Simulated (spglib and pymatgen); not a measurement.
# Zr$_{2}$(Co$_{7}$B$_{2}$)$_{3}$: a form to analyse

Zr2(Co7B2)3: cubic, a = 10.5963 Å, b = 10.5963 Å, c = 10.5963 Å, α = 90.00°, β = 90.00°, γ = 90.00°.

### Question
Give the spacings of the planes (-1 -1 2) and (-1 3 -1) and the angle between them.

### Answer
d(-1 -1 2) = 4.326 Å, d(-1 3 -1) = 3.195 Å, angle between normals 119.5°; both lie in the zone [-5 -3 -4].

### Question
Compute d for (0 -1 1) and (-2 3 2) and their interplanar angle.

### Answer
d(0 -1 1) = 7.493 Å, d(-2 3 2) = 2.570 Å, angle between normals 99.9°; both lie in the zone [-5 -2 -2].

### Question
Give the spacings of the planes (2 -1 3) and (2 0 -1) and the angle between them.

### Answer
d(2 -1 3) = 2.832 Å, d(2 0 -1) = 4.739 Å, angle between normals 83.1°; both lie in the zone [182].

Coordinates from mp-541854 of the Materials Project (computed, not measured). Analysis: spglib and pymatgen, 0.01 Å.
